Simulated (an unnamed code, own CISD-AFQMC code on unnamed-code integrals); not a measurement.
CH2Si, SMILES `C=[Si]` (excited triplet) (charge 0, multiplicity 3). This triplet is an excited state, 1.69 eV above the relaxed singlet at the level composite: frozen-core CCSD(T) with HF/cc-pVQZ and the correlation energy extrapolated as X^-3 from cc-pVTZ and cc-pVQZ, plus phaseless AFQMC minus CCSD(T) in cc-pVTZ // B3LYP-D3(BJ)/def2-TZVP (unnamed code), with a statistical error of ±0.01 eV.

Cartesian coordinates (Å):
```xyz
4

C     -0.1660     0.0004    -0.0562
Si     1.7052    -0.0150    -0.0497
H     -0.7667     0.9102    -0.0738
H     -0.7817    -0.8993    -0.0428
```
Charge 0, spin multiplicity 3.

Frozen-core energies in cc-pVDZ from the unnamed code at a geometry from B3LYP-D3(BJ)/def2-TZVP; the HF reference has <S^2> = 2.03 and the T1 diagnostic is 0.018.

```json
[
 {"level": "HF", "energy (Ha)": "-327.85826", "difference from CCSDTQ (mHa)": "218.48"},
 {"level": "MP2", "energy (Ha)": "-328.03383", "difference from CCSDTQ (mHa)": "42.91"},
 {"level": "CCSD", "energy (Ha)": "-328.06959", "difference from CCSDTQ (mHa)": "7.15"},
 {"level": "CCSD(T)", "energy (Ha)": "-328.07535", "difference from CCSDTQ (mHa)": "1.39"},
 {"level": "CCSDT", "energy (Ha)": "-328.07638", "difference from CCSDTQ (mHa)": "0.36"},
 {"level": "CCSDT(Q)", "energy (Ha)": "-328.07673", "difference from CCSDTQ (mHa)": "0.01"},
 {"level": "phaseless AFQMC, CISD trial (own CISD-AFQMC code on the unnamed code integrals; ±0.23 mHa)", "energy (Ha)": "-328.07556", "difference from CCSDTQ (mHa)": "1.18"},
 {"level": "CCSDTQ", "energy (Ha)": "-328.07674", "difference from CCSDTQ (mHa)": "0.00"}
]
```
